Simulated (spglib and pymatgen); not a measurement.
## FeRh$_{3}$ in P6₃/mmc

Space group P6₃/mmc (No. 194); a = 5.353 Å, b = 5.353 Å, c = 4.314 Å, α = 90.00°, β = 90.00°, γ = 120.00°

```json
[
 {"atom": "Fe", "site": "2d", "symmetry": "-6m2", "x": "0.6667", "y": "0.3333", "z": "0.2500"},
 {"atom": "Rh", "site": "6h", "symmetry": "mm2", "x": "0.1678", "y": "0.3356", "z": "0.2500"}
]
```

All Rh atoms are moved by 0.15 Å along [001], the rest is kept.

Task: What space group results, and how do the sites split?

Result: Hexagonal, point group 6mm (order 12, from 24), Pearson symbol hP8. Geometry alone; nothing is said of energy. Sites in one of the equivalent settings:

Space group P6₃mc (No. 186); a = b = 5.353 Å, c = 4.314 Å, α = β = 90.00°, γ = 120.00°

| atom | site | symmetry | x | y | z |
|---|---|---|---|---|---|
| Fe | 2b | 3m. | 0.6667 | 0.3333 | 0.2500 |
| Rh | 6c | .m. | 0.1678 | 0.3356 | 0.2848 |

The structure is the DFT-relaxed one (GGA, GGA+U or r2SCAN) of Materials Project entry mp-1184368. By spglib and pymatgen, symprec 0.01 Å.
